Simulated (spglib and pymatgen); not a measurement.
# FeWClO4 in P4/nmm

Space group P4/nmm, origin choice 1 (No. 129); a = 6.800 Å, b = 6.800 Å, c = 5.577 Å, α = 90.00°, β = 90.00°, γ = 90.00°

```csv
atom,site,symmetry,x,y,z
Fe,2c,4mm,0.0000,0.5000,0.2722
W,2a,-4m2,0.0000,0.0000,0.0000
Cl,2c,4mm,0.5000,0.0000,0.3256
O,8i,.m.,0.0000,0.2163,0.1898
```

Q: What layers does a cut along (110) meet, and what is the surface unit cell?

A: Surface mesh 5.577 Å × 9.616 Å, angle 90.0°, area 53.63 Å². The stacking repeats (up to a lateral shift) every 4.808 Å. Layers (atoms within 0.1 Å grouped), per mesh:

| layer | height (Å) | atoms | gap to next (Å) |
|---|---|---|---|
| 1 | 0.00 | O4 | 1.04 |
| 2 | 1.04 | W2 | 1.04 |
| 3 | 2.08 | O4 | 1.36 |
| 4 | 3.44 | Cl2 Fe2 | 1.36 |

Coordinates from mp-556603 of the Materials Project (computed, not measured). (spglib and pymatgen; tolerance 0.01 Å.)
